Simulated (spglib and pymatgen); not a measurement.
## LaMnN$_{3}$: one structure

An unreduced description of a crystal follows.

```cif
data_La2Mn2N6
_chemical_formula_sum 'La2 Mn2 N6'
_space_group_name_H-M_alt 'P 1'
_space_group_IT_number 1
_cell_length_a 8.35021
_cell_length_b 6.43016
_cell_length_c 8.35021
_cell_angle_alpha 128.176
_cell_angle_beta 86.046
_cell_angle_gamma 140.359
loop_
_space_group_symop_operation_xyz
  'x, y, z'
loop_
_atom_site_label
_atom_site_type_symbol
_atom_site_fract_x
_atom_site_fract_y
_atom_site_fract_z
_atom_site_occupancy
La1 La 0.80109 0.21861 0.98302 1
La2 La 0.04009 0.71861 0.72202 1
Mn1 Mn 0.76400 0.71861 0.44593 1
Mn2 Mn 0.07718 0.21861 0.25911 1
N1 N 0.63651 0.53655 0.81844 1
N2 N 0.31857 0.90067 0.50050 1
N3 N 0.20467 0.40067 0.88660 1
N4 N 0.52261 0.03655 0.20454 1
N5 N 0.92059 0.96861 0.35252 1
N6 N 0.42059 0.46861 0.35252 1
```

Question: Determine the space group and list the independent atoms.

Answer: Orthorhombic, point group mmm, Pearson symbol oS20; the primitive cell holds 10 atoms. Sites, in one of the equivalent choices of origin:

Space group Cmcm (No. 63); a = 4.0399 Å, b = 12.2093 Å, c = 5.3272 Å, α = β = γ = 90.00°

| atom | site | symmetry | x | y | z |
|---|---|---|---|---|---|
| La | 4c | m2m | 0.0000 | 0.6305 | 0.2500 |
| Mn | 4c | m2m | 0.0000 | 0.0934 | 0.7500 |
| N | 8g | ..m | 0.1590 | 0.3070 | 0.2500 |
| N | 4a | 2/m.. | 0.0000 | 0.0000 | 0.0000 |

Coordinates from mp-989554 of the Materials Project (computed, not measured). (spglib and pymatgen; tolerance 0.01 Å.)
